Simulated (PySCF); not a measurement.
C3H2F3, charge +1, multiplicity 1. Atoms are numbered in the order given.

```xyz
8

C     -0.0291    -2.1317     0.0000
C      0.6427    -1.0641     0.0000
C     -0.0229     0.4107     0.0000
F     -1.3315     0.3058     0.0000
F      0.4072     1.0028     1.0829
F      0.4072     1.0028    -1.0829
H     -0.6426    -3.0360     0.0000
H      1.7519    -1.0561     0.0000
```
Charge +1, spin multiplicity 1.

Geometry: B3LYP-D3(BJ)/def2-SVP. The spin state was assumed, not searched. The isomer is the one that the SMILES or the coordinates give; other isomers of the formula were not compared.

Calculation: PySCF with B3LYP/def2-TZVP.

ESP charges are fitted to the potential on shells at 1.4 to 2.0 van der Waals radii. Atomic charges (e):

| atom | ESP fit | Mulliken | IAO | meta-Löwdin | Löwdin |
|---|---|---|---|---|---|
| C1 | 0.30 | 0.22 | 0.27 | 0.29 | 0.36 |
| C2 | -0.35 | -0.13 | -0.15 | -0.11 | -0.02 |
| C3 | 0.45 | 0.56 | 0.91 | 0.86 | -0.68 |
| F4 | -0.04 | -0.10 | -0.23 | -0.21 | 0.28 |
| F5 | -0.03 | -0.07 | -0.20 | -0.19 | 0.31 |
| F6 | -0.03 | -0.07 | -0.20 | -0.19 | 0.31 |
| H7 | 0.31 | 0.31 | 0.30 | 0.27 | 0.19 |
| H8 | 0.39 | 0.29 | 0.31 | 0.27 | 0.24 |

Computed Mayer and Wiberg (Löwdin basis) orders of the bonds:
| bond | Mayer | Wiberg |
|---|---|---|
| C1–C2 | 2.24 | 2.43 |
| C2–C3 | 0.80 | 0.91 |
| C3–F4 | 1.20 | 1.85 |
| C3–F5 | 1.20 | 1.86 |
| C3–F6 | 1.20 | 1.86 |
| C1–H7 | 0.88 | 0.90 |
| C2–H8 | 0.83 | 0.74 |
